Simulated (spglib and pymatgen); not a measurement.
## ErIn2Ni9: a form to analyse

Space group P4/mbm (No. 127); a = b = 8.2516 Å, c = 4.7857 Å, α = β = γ = 90.00°

```json
[
 {"atom": "Er", "site": "2a", "symmetry": "4/m..", "x": "0.0000", "y": "0.0000", "z": "0.0000"},
 {"atom": "In", "site": "4g", "symmetry": "m.2m", "x": "0.3750", "y": "0.1250", "z": "0.0000"},
 {"atom": "Ni", "site": "2c", "symmetry": "m.mm", "x": "0.0000", "y": "0.5000", "z": "0.5000"},
 {"atom": "Ni", "site": "8j", "symmetry": "m..", "x": "0.2057", "y": "0.0632", "z": "0.5000"},
 {"atom": "Ni", "site": "8k", "symmetry": "..m", "x": "0.1766", "y": "0.3234", "z": "0.2478"}
]
```

Q: List the spots of the zero-order Laue zone for the beam along [100].

A: one of each Friedel pair, out to 0.79 1/Å (kinematic intensities, thin crystal, no double diffraction; above 0.5 % of the strongest):

```csv
hkl,g (1/Å),d (Å),I (%)
021,0.320,3.125,3.3
0 2 -1,0.320,3.125,3.3
002,0.418,2.393,67
022,0.483,2.070,36
0 2 -2,0.483,2.070,36
041,0.528,1.894,13
0 4 -1,0.528,1.894,13
042,0.640,1.562,2.3
0 4 -2,0.640,1.562,2.3
023,0.672,1.488,1.4
0 2 -3,0.672,1.488,1.4
060,0.727,1.375,20
061,0.757,1.322,3.1
0 6 -1,0.757,1.322,3.1
043,0.792,1.262,5.3
0 4 -3,0.792,1.262,5.3
```

Coordinates from mp-1190745 of the Materials Project (computed, not measured). Analysis: spglib and pymatgen, 0.01 Å.
